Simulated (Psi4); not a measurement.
H12CoO6 (SMILES [OH2]->[Co+2](<-[OH2])(<-[OH2])(<-[OH2])(<-[OH2])<-[OH2]), charge +2, quartet, at a GFN2-xTB geometry (such geometries of metal compounds can be far from the true shape). Base run: PBE0/def2-SVP (Psi4).

Input for Psi4:
```
memory 2 GB

molecule {
2 4
  Co   -0.00000000   -0.00000000    0.00000000
  O     1.38170767   -0.75208194   -1.49026384
  H     2.30151986   -0.47618715   -1.58208809
  H     1.33957051   -1.66960512   -1.78611558
  O    -1.39651221    0.82567230    1.43654048
  H    -1.17714656    0.86222891    2.37552658
  H    -2.35669860    0.75046940    1.38185309
  O    -1.39506173    0.40333023   -1.60833987
  H    -1.17846182    0.17483789   -2.52049572
  H    -1.98870764    1.16261453   -1.64927862
  O    -0.83555811   -1.99569659    0.12110904
  H    -0.96682501   -2.49262032    0.93746674
  H    -1.52802029   -2.28024468   -0.48772681
  O     0.91990813    1.95856113   -0.11591796
  H     0.60259745    2.68766610    0.43077432
  H     1.28121012    2.35421092   -0.91811881
  O     1.32551626   -0.43978513    1.65687216
  H     1.72950128   -1.29848737    1.83016569
  H     1.94146071    0.22511690    1.98803721
}

set basis def2-svp
set reference uks

energy('pbe0')
print_variables()
```

The base run was repeated with changes; each row names its change, and settings that it needs were set with it.

| change | ΔE vs base (mEh) | point group used | SCF cycles |
|---|---|---|---|
| base | 0.000 | c1 | 33 |
| molecule keys = symmetry c1, no_reorient, no_com | 0.000 | c1 | 34 |
| molecule keys = symmetry c1 | 0.000 | c1 | 33 |
| jitter_ang = 0.002 | 0.101 | c1 | 37 |
| molecule keys = no_reorient | 0.000 | c1 | 33 |

Open shells are given as the SCF converged; they aren't shown to be the lowest states, and a large step between rows can be another state.
